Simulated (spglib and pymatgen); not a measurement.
Tl2Ge2S5 structure problem

Tl2Ge2S5: monoclinic, a = 15.1991 Å, b = 15.1881 Å, c = 8.8762 Å, α = 90.00°, β = 106.62°, γ = 90.00°.

Question: Compute d for (-1 3 -1) and (-2 3 -1) and their interplanar angle.

Answer: d(-1 3 -1) = 4.010 Å, d(-2 3 -1) = 3.515 Å, angle between normals 12.7°; both lie in the zone [013].

Question: Give the spacings of the planes (011) and (112) and the angle between them.

Answer: d(011) = 7.421 Å, d(112) = 3.686 Å, angle between normals 20.3°; both lie in the zone [1 1 -1].

Question: Give the spacings of the planes (133) and (311) and the angle between them.

Answer: d(133) = 2.344 Å, d(311) = 3.665 Å, angle between normals 38.0°; both lie in the zone [0 1 -1].

The structure is the DFT-relaxed one (GGA, GGA+U or r2SCAN) of Materials Project entry mp-12307. Analysis: spglib and pymatgen, 0.01 Å.
